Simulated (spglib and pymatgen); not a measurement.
LaY3(MnSi)4: a form to analyse

```yaml
crystal:
  lattice:
    - [3.95851, 0.00000, 0.00000]
    - [0.00000, 3.95851, 0.00000]
    - [0.00000, 0.00000, 14.60460]
  atoms:
    - { symbol: La, position: [0.50000, 0.50000, 0.16760] }
    - { symbol: Y, position: [0.50000, 0.50000, 0.66530] }
    - { symbol: Y, position: [0.00000, 0.00000, 0.34760] }
    - { symbol: Y, position: [0.00000, 0.00000, 0.83320] }
    - { symbol: Mn, position: [0.50000, 0.00000, 0.99220] }
    - { symbol: Mn, position: [0.00000, 0.50000, 0.99220] }
    - { symbol: Mn, position: [0.50000, 0.00000, 0.50480] }
    - { symbol: Mn, position: [0.00000, 0.50000, 0.50480] }
    - { symbol: Si, position: [0.50000, 0.50000, 0.40820] }
    - { symbol: Si, position: [0.50000, 0.50000, 0.89490] }
    - { symbol: Si, position: [0.00000, 0.00000, 0.08630] }
    - { symbol: Si, position: [0.00000, 0.00000, 0.60290] }
```

Give the reciprocal lattice vectors (with 2π) and the volume of the Brillouin zone.

rows in 1/Å:
```
1.5873  0.0000  0.0000
0.0000  1.5873  0.0000
0.0000  0.0000  0.4302
```

Zone volume 1.084 Å⁻³.

How many irreducible k-points remain of a Γ-centred 12×12×4 mesh, with time reversal?

84 of 576.

The structure is the DFT-relaxed one (GGA, GGA+U or r2SCAN) of Materials Project entry mp-1222977. Worked out with spglib and pymatgen to 0.01 Å.
